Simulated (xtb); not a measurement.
xtb input (GFN1-xTB):

```bash
xtb mol.xyz --gfn 1 --sp --chrg -1 --uhf 0
```
mol.xyz:
```
4

Ge    -1.07623954    -0.33385823     0.28248897
F     -1.65312150     1.36401441    -0.11715138
Br     1.44717150    -0.01985350    -0.19308514
H     -1.33324393    -0.89779389    -1.22730481
```

Output:

```
           -------------------------------------------------
          |                Calculation Setup                |
           -------------------------------------------------

           -------------------------------------------------
          |                 G F N 1 - x T B                 |
           -------------------------------------------------

        Reference                      10.1021/acs.jctc.7b00118
      * Hamiltonian:
        H0-scaling (s, p, d)           1.850000    2.250000    2.000000
        zeta-weighting                 0.000000
      * Dispersion:
        s8                             2.400000
        a1                             0.630000
        a2                             5.000000
        s9                             0.000000
      * Repulsion:
        kExp                           1.500000
        rExp                           1.000000
      * Coulomb:
        alpha                          2.000000
        third order                    atomic
        anisotropic                    false
      * Halogen bond correction:
        rad-scale                      1.300000
        damping                        0.440000

          ...................................................
          :                      SETUP                      :
          :.................................................:
          :  # basis functions                  26          :
          :  # atomic orbitals                  24          :
          :  # shells                           10          :
          :  # electrons                        20          :
          :  # halogen bonds                     0          :
          :  max. iterations                   250          :
          :  Hamiltonian                  GFN1-xTB          :
          :  restarted?                      false          :
          :  GBSA solvation                  false          :
          :  PC potential                    false          :
          :  electronic temp.          300.0000000     K    :
          :  accuracy                    1.0000000          :
          :  -> integral cutoff          0.2500000E+02      :
          :  -> integral neglect         0.1000000E-07      :
          :  -> SCF convergence          0.1000000E-05 Eh   :
          :  -> wf. convergence          0.2000000E-04 e    :
          :  Broyden damping             0.4000000          :
          :  net charge                         -1          :
          :  unpaired electrons                  0          :
          ...................................................

 iter      E             dE          RMSdq      gap      omega  full diag
   1     -9.7601624 -0.976016E+01  0.180E+01    0.92       0.0  T
   2     43.5909584  0.533511E+02  0.504E+01    0.66       1.0  T
   3    -11.2700897 -0.548610E+02  0.789E+00    2.17       1.0  T
   4    -11.4998861 -0.229796E+00  0.402E+00    3.82       1.0  T
   5    -11.5019910 -0.210487E-02  0.301E+00    3.91       1.0  T
   6    -11.4948570  0.713391E-02  0.125E+00    4.04       1.0  T
   7    -11.5010035 -0.614649E-02  0.112E+00    4.02       1.0  T
   8    -11.5083249 -0.732136E-02  0.841E-01    3.97       1.0  T
   9    -11.5101146 -0.178968E-02  0.556E-01    3.90       1.0  T
  10    -11.5103528 -0.238237E-03  0.294E-01    3.92       1.0  T
  11    -11.5104220 -0.692294E-04  0.341E-02    3.93       1.5  T
  12    -11.5104169  0.515462E-05  0.335E-02    3.93       1.5  T
  13    -11.5104255 -0.859060E-05  0.191E-02    3.92       2.6  T
  14    -11.5104279 -0.243561E-05  0.384E-03    3.92      13.0  T
  15    -11.5104280 -0.617742E-07  0.104E-03    3.92      47.9  T
  16    -11.5104280 -0.482647E-08  0.921E-05    3.92     542.7  T
  17    -11.5104280 -0.359659E-10  0.567E-05    3.92     881.4  T

   *** convergence criteria satisfied after 17 iterations ***

         #    Occupation            Energy/Eh            Energy/eV
      -------------------------------------------------------------
         1        2.0000           -0.5326215             -14.4934
       ...           ...                  ...                  ...
         4        2.0000           -0.2645455              -7.1986
         5        2.0000           -0.2592193              -7.0537
         6        2.0000           -0.2481570              -6.7527
         7        2.0000           -0.2139997              -5.8232
         8        2.0000           -0.1937351              -5.2718
         9        2.0000           -0.1916603              -5.2153
        10        2.0000           -0.1538392              -4.1862 (HOMO)
        11                         -0.0096917              -0.2637 (LUMO)
        12                          0.0290521               0.7905
        13                          0.1018845               2.7724
        14                          0.1314750               3.5776
        15                          0.1503172               4.0903
       ...                                ...                  ...
        24                          0.5325546              14.4915
      -------------------------------------------------------------
                  HL-Gap            0.1441474 Eh            3.9225 eV
             Fermi-level           -0.0817655 Eh           -2.2250 eV

 SCC (total)                   0 d,  0 h,  0 min,  0.005 sec
 SCC setup                      ...        0 min,  0.000 sec (  1.921%)
 Dispersion                     ...        0 min,  0.000 sec (  0.632%)
 classical contributions        ...        0 min,  0.000 sec (  0.314%)
 integral evaluation            ...        0 min,  0.001 sec ( 23.582%)
 iterations                     ...        0 min,  0.002 sec ( 43.590%)
 molecular gradient             ...        0 min,  0.001 sec ( 28.265%)
 printout                       ...        0 min,  0.000 sec (  1.475%)

         :::::::::::::::::::::::::::::::::::::::::::::::::::::
         ::                     SUMMARY                     ::
         :::::::::::::::::::::::::::::::::::::::::::::::::::::
         :: total energy             -11.506489251932 Eh    ::
         :: gradient norm              0.057638503341 Eh/a0 ::
         :: HOMO-LUMO gap              3.922451371104 eV    ::
         ::.................................................::
         :: SCC energy               -11.510427976749 Eh    ::
         :: -> electrostatic           0.154024884256 Eh    ::
         :: repulsion energy           0.004910464170 Eh    ::
         :: dispersion energy         -0.000971739353 Eh    ::
         :: halogen bond corr.         0.000000000000 Eh    ::
         :: add. restraining           0.000000000000 Eh    ::
         :: total charge              -1.000000000000 e     ::
         :::::::::::::::::::::::::::::::::::::::::::::::::::::

           -------------------------------------------------
          |                Property Printout                |
           -------------------------------------------------

    * Orbital Energies and Occupations

         #    Occupation            Energy/Eh            Energy/eV
      -------------------------------------------------------------
         1        2.0000           -0.5326215             -14.4934
         2        2.0000           -0.4405290             -11.9874
         3        2.0000           -0.3081292              -8.3846
         4        2.0000           -0.2645455              -7.1986
         5        2.0000           -0.2592193              -7.0537
         6        2.0000           -0.2481570              -6.7527
         7        2.0000           -0.2139997              -5.8232
         8        2.0000           -0.1937351              -5.2718
         9        2.0000           -0.1916603              -5.2153
Note: The following floating-point exceptions are signalling: IEEE_DENORMAL
normal termination of xtb
        10        2.0000           -0.1538392              -4.1862 (HOMO)
        11                         -0.0096917              -0.2637 (LUMO)
        12                          0.0290521               0.7905
        13                          0.1018845               2.7724
        14                          0.1314750               3.5776
        15                          0.1503172               4.0903
        16                          0.1637936               4.4571
        17                          0.1678947               4.5686
        18                          0.1742501               4.7416
        19                          0.1859360               5.0596
        20                          0.2331088               6.3432
        21                          0.2408433               6.5537
       ...                                ...                  ...
        24                          0.5325546              14.4915
      -------------------------------------------------------------
                  HL-Gap            0.1441474 Eh            3.9225 eV
             Fermi-level           -0.0817655 Eh           -2.2250 eV

  Mulliken/CM5 charges         n(s)   n(p)   n(d)
     1Ge   -0.12208 -0.17624   1.641  2.152  0.329
     2F    -0.44746 -0.45583   1.864  5.584  0.000
     3Br   -0.26300 -0.24887   1.975  5.286  0.001
     4H    -0.16746 -0.11906   1.167  0.000  0.000

Wiberg/Mayer (AO) data.
largest (>0.10) Wiberg bond orders for each atom

 ---------------------------------------------------------------------------
     #   Z sym  total        # sym  WBO       # sym  WBO       # sym  WBO
 ---------------------------------------------------------------------------
     1  32 Ge   3.056 --     3 Br   1.165     4 H    0.986     2 F    0.904
     2   9 F    0.949 --     1 Ge   0.904
     3  35 Br   1.198 --     1 Ge   1.165
     4   1 H    1.009 --     1 Ge   0.986
 ---------------------------------------------------------------------------

Topologies differ in total number of bonds
Writing topology from bond orders to xtbtopo.mol

 dipole moment from electron density (au)
     X       Y       Z
   0.9038  -0.4496   0.0017  total (Debye):    2.566

           -------------------------------------------------
          | TOTAL ENERGY              -11.506489251932 Eh   |
          | GRADIENT NORM               0.057638503341 Eh/α |
          | HOMO-LUMO GAP               3.922451371104 eV   |
           -------------------------------------------------

------------------------------------------------------------------------
------------------------------------------------------------------------
 total:
 SCF:
```

It need not be the lowest isomer of its formula. Whether it binds its extra electron was not tested at this geometry.
